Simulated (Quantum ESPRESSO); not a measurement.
**BeTe (P6₃mc) under strain**

```
BeTe
1.0
    3.99664     0.00000     0.00000
   -1.99832     3.46119     0.00000
    0.00000     0.00000     6.58677
Be Te
2 2
Direct
  0.66667   0.33333   0.50043
  0.33333   0.66667   0.00043
  0.66667   0.33333   0.87457
  0.33333   0.66667   0.37457
```
The geometry is a computed Materials Project entry, not a measured one. It is BeTe in P6₃mc; whether this form has been observed was not checked. Stability against distortions was not tested.

Isotropic strain: all lattice vectors are scaled together, so the volume changes by about three times as much; fractional positions kept.

Method: field gradients by the PAW reconstruction of the field gradient on a scalar-relativistic PBE ground state (a modified build of Quantum ESPRESSO, JTH datasets), 20 Ha, k-mesh 7×7×4 through Γ. Values are those of the named site's first atom. Cores are frozen. Be, Te had no test against all-electron runs. Spin–orbit coupling is left out, a limit on Te. The structure is static (0 K, no zero-point motion).

Unchanged cell: Vzz Te (a.u.) = 0.148.

Question: How do these values move along the path (lattice scale factor: 0.98, 0.99, 1.01, 1.02)?

Answer: 
```
lattice scale factor  Vzz Te (a.u.)
--------------------  -------------
0.98                          0.161
0.99                          0.156
1                             0.148
1.01                          0.142
1.02                          0.136
```
